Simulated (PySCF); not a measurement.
Zn(SMe)(SiH3) (CH6SSiZn), SMILES [SiH3][Zn][S]C. Heavy atoms are numbered as in [Zn:1]([S:2][CH3:3])[SiH3:7]. Hydrogens are named by the atom that carries them.

Geometry optimised at ωB97X-D3(BJ)/def2-SVP. The structure was generated by enumeration; whether it is a known compound was not checked. The values are those of a single conformer.

Computed with PBE0/pcSseg-1 (PySCF).

GIAO shieldings, no solvent; atoms alike by connectivity are averaged. δ = σ(ref) − σ: ³³S against H2S (σ = 716.7 ppm); ¹³C against TMS (σ = 186.3 ppm); ¹H against TMS (σ = 31.56 ppm); ²⁹Si against TMS (σ = 352.7 ppm), references at their B3LYP-D3(BJ)/def2-TZVP geometries, non-relativistic.

Computed chemical shifts:
```json
[
 {"nucleus": "³³S", "atoms": "S2", "count": "1", "δ (ppm)": "69.5"},
 {"nucleus": "¹³C", "atoms": "C3 (CH3)", "count": "1", "δ (ppm)": "10.7"},
 {"nucleus": "¹H", "atoms": "H on Si7", "count": "3", "δ (ppm)": "3.40"},
 {"nucleus": "¹H", "atoms": "H on C3", "count": "3", "δ (ppm)": "2.25"},
 {"nucleus": "²⁹Si", "atoms": "Si7 (SiH3)", "count": "1", "δ (ppm)": "-136.3"}
]
```
